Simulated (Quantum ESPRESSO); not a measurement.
# O in BeS: quadrupolar couplings

Host, cell and atoms relaxed with PBE and no dispersion term (field gradients by PBE PAW (JTH datasets; density from pw.x of a modified build of Quantum ESPRESSO, gradients reconstructed from it by a script), 20 Ha, k-mesh 5×5×5 through Γ):

| site | site symmetry | Vzz (10²¹ V/m²) | η_Q | ∣C_Q∣ (MHz) |
|---|---|---|---|---|
| Be (atoms 1, 3, 5, 7) | -43m | 0 | – | 0 (⁹Be) |
| S (atoms 2, 4, 6, 8) | -43m | 0 | – | 0 (³³S) |

Its cell: a = b = c = 4.8761 Å, α = β = γ = 90.00°.

Changed cell (atom 2 is the new one; 22.5 Ha, k-mesh 5×5×5 through Γ):

```xyz
8
Lattice="4.6183 0.0000 0.0000 0.0000 4.6183 0.0000 0.0000 0.0000 4.6183" Properties=species:S:1:pos:R:3 pbc="T T T"
Be     0.1353     0.1353     0.1353
O      1.1546     1.1546     1.1546
Be     0.1353     2.1738     2.1738
S      1.1546     3.4637     3.4637
Be     2.1738     0.1353     2.1738
S      3.4637     1.1546     3.4637
Be     2.1738     2.1738     0.1353
S      3.4637     3.4637     1.1546
```
The cell was made here from a computed Materials Project entry: one of 4 S replaced by O, cell and atoms relaxed (PBE without dispersion, pw.x of Quantum ESPRESSO, symmetry kept). The parent is BeS in F-43m; whether this form has been observed was not checked. The swapped cell is a model, not a known phase. Stability against distortions was not tested.

Quadrupole moments taken as inputs (sizes, barn, from the tables of PySCF and pymatgen): ⁹Be 0.0529, ³³S 0.0678, ¹⁷O 0.0256.

Principal values are ordered |Vxx| ≤ |Vyy| ≤ |Vzz|, η = (Vxx − Vyy)/Vzz, and C_Q = eQVzz/h is given by its size. Cores are frozen. Against all-electron runs on small test molecules, this scheme's |Vzz| missed by −3 % on S.

Q: What do the sites of the changed cell show?

A: 
```tsv
site	distance to atom 2 (Å)	Vzz (10²¹ V/m²)	η_Q	∣C_Q∣ (MHz)
Be (atoms 1, 3, 5, 7)	1.77	under 0.2	–	under 0.25
O (atom 2)	–	0	–	0
S (atoms 4, 6, 8)	3.27	-4.86	0.00	7.96
```
The swap repeats in every cell, so this is an ordered compound and not a dilute impurity.
